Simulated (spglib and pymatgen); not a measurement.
Space group R-3m, hexagonal axes (No. 166); a = 5.291 Å, b = 5.291 Å, c = 13.098 Å, α = 90.00°, β = 90.00°, γ = 120.00°

| atom | site | symmetry | x | y | z |
|---|---|---|---|---|---|
| Y | 6c | 3m | 0.0000 | 0.0000 | 0.3778 |
| Al | 3a | -3m | 0.0000 | 0.0000 | 0.0000 |
| Fe | 9d | .2/m | 0.5000 | 0.5000 | 0.5000 |

Problem. List all atoms of the conventional cell.

Solution. 18 atoms, in fractional coordinates:

| atom | x | y | z |
|---|---|---|---|
| Y | 0.0000 | 0.0000 | 0.3778 |
| Y | 0.0000 | 0.0000 | 0.6222 |
| Y | 0.3333 | 0.6667 | 0.0445 |
| Y | 0.3333 | 0.6667 | 0.2889 |
| Y | 0.6667 | 0.3333 | 0.7111 |
| Y | 0.6667 | 0.3333 | 0.9555 |
| Al | 0.0000 | 0.0000 | 0.0000 |
| Al | 0.3333 | 0.6667 | 0.6667 |
| Al | 0.6667 | 0.3333 | 0.3333 |
| Fe | 0.0000 | 0.5000 | 0.5000 |
| Fe | 0.1667 | 0.3333 | 0.8333 |
| Fe | 0.1667 | 0.8333 | 0.8333 |
| Fe | 0.3333 | 0.1667 | 0.1667 |
| Fe | 0.5000 | 0.0000 | 0.5000 |
| Fe | 0.5000 | 0.5000 | 0.5000 |
| Fe | 0.6667 | 0.8333 | 0.8333 |
| Fe | 0.8333 | 0.1667 | 0.1667 |
| Fe | 0.8333 | 0.6667 | 0.1667 |

The structure is the DFT-relaxed one (GGA, GGA+U or r2SCAN) of Materials Project entry mp-1216110. Analysis: spglib and pymatgen, 0.01 Å.
